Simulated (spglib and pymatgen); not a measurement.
Space group P4/nmm, origin choice 1 (No. 129); a = b = 3.494 Å, c = 5.828 Å, α = β = γ = 90.00°

```tsv
atom	site	symmetry	x	y	z
Ni	2a	-4m2	0.0000	0.0000	0.0000
P	2c	4mm	0.5000	0.0000	0.2467
Rh	2c	4mm	0.0000	0.5000	0.3685
```

The cell is strained by +2 % along [111]; perpendicular directions and fractional coordinates are kept.

**Question.** Give the symmetry of the changed crystal and its independent sites.

**Answer.** Monoclinic, point group 2/m (order 4, from 16), Pearson symbol mS12. Sites in one of the equivalent settings:

Space group C2/m (No. 12); a = 4.983 Å, b = 4.941 Å, c = 5.896 Å, α = γ = 90.00°, β = 91.12°

```csv
atom,site,symmetry,x,y,z
Ni,4g,2,0.0000,0.2500,0.0000
P,4i,m,0.2500,0.0000,0.2467
Rh,4i,m,0.2500,0.0000,0.6315
```

The structure is the DFT-relaxed one (GGA, GGA+U or r2SCAN) of Materials Project entry mp-1018823. Analysis: spglib and pymatgen, 0.01 Å.
